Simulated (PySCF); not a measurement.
C4H11O2Si, SMILES O([Si]([CH2])(OC)C)C, multiplicity 2. Coordinates come from a PBE-D3(BJ)/def2-SVP optimisation. The isomer is the one that the SMILES or the coordinates give; other isomers of the formula were not compared. The values are those of a single conformer.

Problem. Give the equilibrium geometry at PBE-D3(BJ)/def2-SVP (PySCF confirms it by a frequency run) as Cartesian coordinates in Å. (Estimate from the structure and the level; the computed values follow.)

Solution. One answer among several that fit: 
```xyz
18

C     -0.6041    -0.6753    -1.7533
Si    -0.1770    -0.3554     0.0276
C     -0.1267    -1.9275     1.0368
O      1.2655     0.5153     0.0926
C      2.4730     0.1236    -0.5197
O     -1.3050     0.6368     0.7730
C     -1.5560     1.9709     0.3749
H     -1.1164    -1.5906    -2.0983
H     -0.4211     0.0660    -2.5517
H      0.0892    -1.6939     2.0983
H      0.6566    -2.6188     0.6648
H     -1.0999    -2.4569     0.9905
H      2.9298    -0.7642    -0.0218
H      3.2010     0.9588    -0.4479
H      2.3460    -0.1263    -1.5996
H     -2.0507     2.0237    -0.6227
H     -2.2363     2.4393     1.1161
H     -0.6210     2.5725     0.3292
```
Charge 0, spin multiplicity 2.
